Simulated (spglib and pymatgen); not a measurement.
The cell below is in an arbitrary setting: basis, origin, orientation and order of atoms are not standard.

```
Tb(SiPd)2
1.0
    8.96112    -6.01785    10.67547
   -1.33161     4.58733    -3.22555
   -4.65819     2.21342    -2.57352
Pd Si Tb
2 2 1
Direct
  0.78175   0.18860   0.31643
  0.28175   0.18860   0.81643
  0.14849   0.68860   0.18317
  0.91501   0.68860   0.94969
  0.53175   0.68860   0.56643
```

Task: What is the symmetry of this crystal? Give space group, standard cell and sites.

Result: Tetragonal, point group 4/mmm, Pearson symbol tI10; the primitive cell holds 5 atoms. Sites, in one of the equivalent choices of origin:

Space group I4/mmm (No. 139); a = 4.1384 Å, b = 4.1384 Å, c = 9.9313 Å, α = 90.00°, β = 90.00°, γ = 90.00°

```
atom  site  symmetry       x       y       z
----  ----  --------  ------  ------  ------
Tb      2a     4/mmm  0.0000  0.0000  0.0000
Si      4e       4mm  0.0000  0.0000  0.3833
Pd      4d      -4m2  0.0000  0.5000  0.2500
```

The structure is the DFT-relaxed one (GGA, GGA+U or r2SCAN) of Materials Project entry mp-4250. By spglib and pymatgen, symprec 0.01 Å.
